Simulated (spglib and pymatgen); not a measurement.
# La$_{2}$WO$_{6}$ structure problem

Input:

```yaml
crystal:
  lattice:
    - [5.47442, 0.00000, 0.00000]
    - [0.00000, 9.41665, 0.00000]
    - [0.00000, 0.00000, 10.37037]
  atoms:
    - { symbol: La, position: [0.02750, 0.39500, 0.04120] }
    - { symbol: La, position: [0.47250, 0.60500, 0.54120] }
    - { symbol: La, position: [0.52750, 0.10500, 0.95880] }
    - { symbol: La, position: [0.97250, 0.89500, 0.45880] }
    - { symbol: La, position: [0.02490, 0.28020, 0.63450] }
    - { symbol: La, position: [0.47510, 0.71980, 0.13450] }
    - { symbol: La, position: [0.52490, 0.21980, 0.36550] }
    - { symbol: La, position: [0.97510, 0.78020, 0.86550] }
    - { symbol: W, position: [0.04180, 0.00350, 0.14480] }
    - { symbol: W, position: [0.45820, 0.99650, 0.64480] }
    - { symbol: W, position: [0.54180, 0.49650, 0.85520] }
    - { symbol: W, position: [0.95820, 0.50350, 0.35520] }
    - { symbol: O, position: [0.06560, 0.64770, 0.47820] }
    - { symbol: O, position: [0.43440, 0.35230, 0.97820] }
    - { symbol: O, position: [0.56560, 0.85230, 0.52180] }
    - { symbol: O, position: [0.93440, 0.14770, 0.02180] }
    - { symbol: O, position: [0.17140, 0.54920, 0.22100] }
    - { symbol: O, position: [0.32860, 0.45080, 0.72100] }
    - { symbol: O, position: [0.67140, 0.95080, 0.77900] }
    - { symbol: O, position: [0.82860, 0.04920, 0.27900] }
    - { symbol: O, position: [0.20170, 0.86380, 0.67560] }
    - { symbol: O, position: [0.29830, 0.13620, 0.17560] }
    - { symbol: O, position: [0.70170, 0.63620, 0.32440] }
    - { symbol: O, position: [0.79830, 0.36380, 0.82440] }
    - { symbol: O, position: [0.18200, 0.86520, 0.25560] }
    - { symbol: O, position: [0.31800, 0.13480, 0.75560] }
    - { symbol: O, position: [0.68200, 0.63480, 0.74440] }
    - { symbol: O, position: [0.81800, 0.36520, 0.24440] }
    - { symbol: O, position: [0.21570, 0.38970, 0.43840] }
    - { symbol: O, position: [0.28430, 0.61030, 0.93840] }
    - { symbol: O, position: [0.71570, 0.11030, 0.56160] }
    - { symbol: O, position: [0.78430, 0.88970, 0.06160] }
    - { symbol: O, position: [0.24750, 0.08860, 0.51030] }
    - { symbol: O, position: [0.25250, 0.91140, 0.01030] }
    - { symbol: O, position: [0.74750, 0.41140, 0.48970] }
    - { symbol: O, position: [0.75250, 0.58860, 0.98970] }
```

### Question
Determine the space group and list the independent atoms.

### Answer
Orthorhombic, point group 222, Pearson symbol oP36; the primitive cell holds 36 atoms. Sites, in one of the equivalent choices of origin:

Space group P2₁2₁2₁ (No. 19); a = 5.4744 Å, b = 9.4167 Å, c = 10.3704 Å, α = 90.00°, β = 90.00°, γ = 90.00°

```csv
atom,site,symmetry,x,y,z
La,4a,1,0.0275,0.3950,0.0412
La,4a,1,0.0249,0.2802,0.6345
W,4a,1,0.0418,0.0035,0.1448
O,4a,1,0.9344,0.1477,0.0218
O,4a,1,0.1714,0.5492,0.2210
O,4a,1,0.2983,0.1362,0.1756
O,4a,1,0.3180,0.1348,0.7556
O,4a,1,0.2157,0.3897,0.4384
O,4a,1,0.2475,0.0886,0.5103
```

Coordinates from mp-774193 of the Materials Project (computed, not measured). (spglib and pymatgen; tolerance 0.01 Å.)
